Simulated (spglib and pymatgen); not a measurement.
## Rb3HoV2O8 in P-3m1

Space group P-3m1 (No. 164); a = 6.074 Å, b = 6.074 Å, c = 7.872 Å, α = 90.00°, β = 90.00°, γ = 120.00°

```json
[
 {"atom": "Rb", "site": "2d", "symmetry": "3m.", "x": "0.6667", "y": "0.3333", "z": "0.3113"},
 {"atom": "Rb", "site": "1a", "symmetry": "-3m.", "x": "0.0000", "y": "0.0000", "z": "0.0000"},
 {"atom": "Ho", "site": "1b", "symmetry": "-3m.", "x": "0.0000", "y": "0.0000", "z": "0.5000"},
 {"atom": "V", "site": "2d", "symmetry": "3m.", "x": "0.3333", "y": "0.6667", "z": "0.2518"},
 {"atom": "O", "site": "2d", "symmetry": "3m.", "x": "0.3333", "y": "0.6667", "z": "0.0385"},
 {"atom": "O", "site": "6i", "symmetry": ".m.", "x": "0.1750", "y": "0.3500", "z": "0.3299"}
]
```

The cell is strained by +2 % along [110]; perpendicular directions and fractional coordinates are kept.

Give the symmetry of the changed crystal and its independent sites.

Monoclinic, point group 2/m (order 4, from 12), Pearson symbol mS28. (No energy is implied.) Sites in one of the equivalent settings:

Space group C2/m (No. 12); a = 10.5202 Å, b = 6.1953 Å, c = 7.8721 Å, α = 90.00°, β = 90.00°, γ = 90.00°

```
atom  site  symmetry       x       y       z
----  ----  --------  ------  ------  ------
Rb      4i         m  0.1667  0.5000  0.3113
Rb      2a       2/m  0.0000  0.0000  0.0000
Ho      2c       2/m  0.5000  0.5000  0.5000
V       4i         m  0.3333  0.0000  0.2518
O       4i         m  0.3333  0.0000  0.0385
O       4i         m  0.1750  0.0000  0.3299
O       8j         1  0.4125  0.2375  0.3299
```

Structure: Materials Project mp-1209368, relaxed with DFT. By spglib and pymatgen, symprec 0.01 Å.
